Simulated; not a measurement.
The program is run on the (101) slab of NiSb (cut from a parent of space group no. 194; 8 atoms in the cell), and the run fails. The aim is a self-consistent single point with DFT, PBE, plane waves, PAW files.

Cell that was meant: a = 3.8385 Å, b = 6.3015 Å, c = 17.4310 Å, α = 90.00°, β = 90.00°, γ = 107.73°.

Part of the input:

Input for the program:
```yaml
    paw: { folder: ./paw }
    kind: paw
scf:
  self_checks: low
output:
  forces: true
  eigenvalues: true
```

Output (repeated stretches shortened):

```
Error: YAML parse error: `scf.occupations.method` is required: fixed only where the cell keeps a band gap throughout the run, explicit beside scf.occupations.values (under evaluate: without them), else a smearing such as fermi_dirac (scf.occupations.width is optional; its entry in the input reference gives the default)
```

Problem. Read the log: what does the program object to, and what is the fix?

Solution. The fault is no occupation method given. This program has no default for the filling of the bands. To fix it, state the occupation method. The program stopped before any SCF iteration.

An input that runs soundly differs in these lines (not the only fix; some lines may just follow from the change or write a value another way):
```diff
+  occupations:
+    method: gaussian
+    width: 0.136
```

With that input, the run converged in 14 iterations: free energy E − TS (on the zero of these files) -49294.8426 eV; Fermi level (on the code's own zero) 2.24 eV; pressure averaged over the cell with its vacuum -0.39 GPa; largest force (vector length) 0.741 eV/Å (DFT, PBE, plane waves, PAW files).

On the sound input: the starting cell comes from a database of computed structures (which also holds hypothetical and non-ambient phases and stackings), without a prior relaxation at this level. The slab is cut from that crystal, and its faces are unrelaxed. Its lattice was rescaled in the plane by a random factor within 2.5 % of one. Spin-orbit coupling is off. Spin polarisation is off. The two faces of this cut differ, and no dipole correction was used.
